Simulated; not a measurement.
Related cells compared by their size of the site moment on Co.

Cell A: a slab of Co (hcp, P6₃/mmc) cut along (0001), 24 atoms, hexagonal cell of 4.99 Å (21.5 Å²), symmetry P-3m1 within 0.02 Å, 10.0 Å thick under 16 Å of vacuum, in-plane vectors held at the crystal's; planes from bottom to top: Co4 × 6; all atoms within 0.5 Å of the crystal's sites, so no reconstruction; spin state with PBE: parallel moments, net moment 39.7 μB a cell, k-point mesh 11×11×1.
```
CELL_PARAMETERS angstrom
      4.98667     0.00000     0.00000
      2.49334     4.31858     0.00000
      0.00000     0.00000    26.07235
ATOMIC_POSITIONS crystal
  Co 0.00000 0.00000 0.30803
  Co 0.00000 0.50000 0.30803
  Co 0.50000 0.00000 0.30803
  Co 0.50000 0.50000 0.30803
  Co 0.16667 0.16667 0.38312
  Co 0.16667 0.66667 0.38312
  Co 0.66667 0.16667 0.38312
  Co 0.66667 0.66667 0.38312
  Co 0.00000 0.00000 0.46175
  Co 0.00000 0.50000 0.46175
  Co 0.50000 0.00000 0.46175
  Co 0.50000 0.50000 0.46175
  Co 0.16667 0.16667 0.53825
  Co 0.16667 0.66667 0.53825
  Co 0.66667 0.16667 0.53825
  Co 0.66667 0.66667 0.53825
  Co 0.00000 0.00000 0.61688
  Co 0.00000 0.50000 0.61688
  Co 0.50000 0.00000 0.61688
  Co 0.50000 0.50000 0.61688
  Co 0.16667 0.16667 0.69197
  Co 0.16667 0.66667 0.69197
  Co 0.66667 0.16667 0.69197
  Co 0.66667 0.66667 0.69197
```

Cell B: a slab of Co (hcp, P6₃/mmc) cut along (0001), 28 atoms, hexagonal cell of 4.99 Å (21.5 Å²), symmetry P3m1 within 0.02 Å, 10.2 Å thick under 16 Å of vacuum, in-plane vectors held at the crystal's; planes from bottom to top: Co4 × 5 | H4 | Co4, its two faces unlike (dipole correction applied); added, foreign or displaced atoms, within the planes: four times H bound to 6 Co at 1.74–1.86 Å; spin state with PBE: parallel moments, net moment 37.6 μB a cell, k-point mesh 11×11×1.
```xyz
28
Lattice="4.9867 0.0000 0.0000 2.4933 4.3186 0.0000 0.0000 0.0000 26.1862" Properties=species:S:1:pos:R:3 pbc="T T T"
Co     0.0000     0.0000     8.0098
Co     1.2467     2.1593     8.0098
Co     2.4933     0.0000     8.0098
Co     3.7400     2.1593     8.0098
Co     1.2467     0.7198     9.9695
Co     2.4933     2.8791     9.9695
Co     3.7400     0.7198     9.9695
Co     4.9867     2.8791     9.9695
Co     0.0000     0.0000    12.0124
Co     1.2467     2.1593    12.0124
Co     2.4933     0.0000    12.0124
Co     3.7400     2.1593    12.0124
Co     1.2467     0.7198    14.0207
Co     2.4933     2.8791    14.0207
Co     3.7400     0.7198    14.0207
Co     4.9867     2.8791    14.0207
Co     0.0000     0.0000    16.0290
Co     1.2467     2.1593    16.0290
Co     2.4933     0.0000    16.0290
Co     3.7400     2.1593    16.0290
Co     1.2467     0.7198    18.1970
Co     2.4933     2.8791    18.1970
Co     3.7400     0.7198    18.1970
Co     4.9867     2.8791    18.1970
H      2.4933     1.4395    17.2145
H      3.7400     3.5988    17.2145
H      4.9867     1.4395    17.2145
H      6.2333     3.5988    17.2145
```

All numbers come from an electronic-structure code, plane waves with PAW, the program's default PAW set, cutoff 420 eV, 500 eV for r2SCAN. The structures are at rest with PBE, within the held lattices; other levels are single points on them. Neutral cells; Fermi-Dirac smearing of at most 0.10 eV in the solids, energies taken to zero width. The lattices are those relaxed with PBE, so at other levels the solids can be strained, which adds to the spread. Larger cells are relaxed from a start prepared with the learned potential CHGNet till forces fall under 0.03 eV/Å, which some starts already meet. The structures are the rest points that the relaxations reached, not proven lowest. No search over spin orders was made beyond those shown. No correction for cell size. A dispersion term ran beside these levels; it doesn't touch the electrons. Spin density integrated in a sphere around each atom; mean over the atoms, with the range where they differ.

Values (μB):

```
system                  PBE               r2SCAN
------  -------------------  -------------------
A       1.73 (1.69 to 1.78)  1.94 (1.92 to 1.99)
B       1.61 (1.30 to 1.78)  1.85 (1.58 to 1.98)
```

With PBE the value of A exceeds that of B by 0.12 μB. With r2SCAN the value of A exceeds that of B by 0.09 μB.
